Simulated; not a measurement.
A self-consistent single point of Sr2C (P1, 6 atoms in the cell) with the unnamed code.

Computed with PBE (plane waves, PAW; the unnamed code).

```
Sr2C
1.0
    5.94221     0.00000     0.00000
    0.00000     5.94221     0.00000
    0.00000     0.00000     5.94221
Sr C
4 2
Direct
  0.74398   0.75308   0.75121
  0.75206   0.24608   0.25284
  0.24625   0.74975   0.25071
  0.25355   0.25660   0.74067
  0.99481   0.00005   0.99714
  0.50934   0.49445   0.50742
```

Reference input (self-consistent single point, DFT, PBE, plane waves, default PAW files): kpoints.mp_grid.grid = 5 5 5; hamiltonian.xc = pbe; hamiltonian.pseudopotentials = {kind: paw} (the program's default PAW files); scf.occupations.method = gaussian; scf.occupations.width = 0.1 eV. This run's input differs from it in these lines:

Input for the unnamed code:
```diff
@@ -16,2 +16,3 @@
     grid: [5, 5, 5]
+    shift: [0.0, 0.0, 0.5]
 hamiltonian:
```

The program printed (abridged):

```
SCF iter   1: F=—  HF=-14673.522192 eV  |F-HF|=—  |Δ(HF+E_count)|=         —  Δρ=5.23e-3  dr2=1.63e-1  ethr=1.77e-3  ⟨swp⟩=10.9  Hψ=11704  notcnv=0
all-band conjugate gradients solve this SCF's bands
preconditioner: auto → Kerker (q_TF=auto, 2.134 Å⁻¹)
SCF iter   2: F=—  HF=-14673.504005 eV  |F-HF|=—  |Δ(HF+E_count)|=   1.82e-2  Δρ=1.74e-3  dr2=1.84e-2  ethr=3.40e-4  ⟨swp⟩=1.0  Hψ=2394  notcnv=0  defer=1
   [... lines left out ...]
SCF iter   4: F=—  HF=-14673.502708 eV  |F-HF|=—  |Δ(HF+E_count)|=   6.52e-5  Δρ=2.58e-4  dr2=2.64e-4  ethr=3.66e-6  ⟨swp⟩=2.2  Hψ=2456  notcnv=0  defer=1
SCF iter   5: F=—  HF=-14673.502710 eV  |F-HF|=—  |Δ(HF+E_count)|=   1.19e-6  Δρ=4.82e-5  dr2=6.50e-6  ethr=5.51e-7  ⟨swp⟩=2.4  Hψ=2754  notcnv=0  defer=1
SCF iter   6: F=—  HF=-14673.502721 eV  |F-HF|=—  |Δ(HF+E_count)|=   1.17e-5  Δρ=1.19e-5  dr2=3.34e-7  ethr=1.36e-8  ⟨swp⟩=2.4  Hψ=3142  notcnv=0  defer=1
SCF iter   7: F=-14673.502721 eV  HF=-14673.502721 eV  |F-HF|=2.53e-10  |Δ(HF+E_count)|=   2.44e-7  Δρ=3.11e-6  dr2=3.24e-8  ethr=2.08e-10  ⟨swp⟩=10.3  Hψ=9878  notcnv=0
SCF 1 converged in 7 iterations: F = -14673.502721 eV  dr2 = 3.24e-8
Free energy (F): -14673.502721 eV
Internal energy: -14673.465979 eV  (E = F + TS)
E sigma→0 (E₀):  -14673.484350 eV
Entropy (-TS):   -0.036743 eV (-6.124 meV/atom)
Fermi energy:    5.456529 eV
--- Forces (eV/Å), atoms counted from 1 ---
  atom   1  Sr     0.03976770     0.04732418     0.06688618
  atom   2  Sr    -0.05235745     0.04681120    -0.07305283
  atom   3  Sr     0.09441956    -0.10299079     0.08103206
  atom   4  Sr    -0.34591625    -0.26087191     0.34095741
  atom   5  C      0.29904504     0.05382565    -0.05843601
  atom   6  C     -0.03499101     0.21590620    -0.35738478
--- Stress (GPa, compression-positive) ---
        0.788444       0.339950      -0.187896
        0.339950       0.802289       0.377433
       -0.187896       0.377433       0.736640
  P = ⅓ Tr σ = 0.7758 GPa (7.758 kbar)
  The stress holds the Pulay correction. Without it, at fixed plane waves, as pw.x and ABINIT print it: P = 0.7276 GPa
```

The run converged in 7 iterations. Against the reference run the free energy falls by 1.2 meV/atom, the pressure hardly changes (0.79 to 0.78 GPa) and the largest force hardly changes (0.550 to 0.551 eV/Å).

The starting cell was generated: these elements placed on a structure prototype, without a prior relaxation; it need not be a known phase or ordering of this composition. Its atoms were displaced at random. The unnamed code's pressure includes its estimate of the finite-basis (Pulay) stress.

Cost on one core of a shared machine: roughly 30 s.
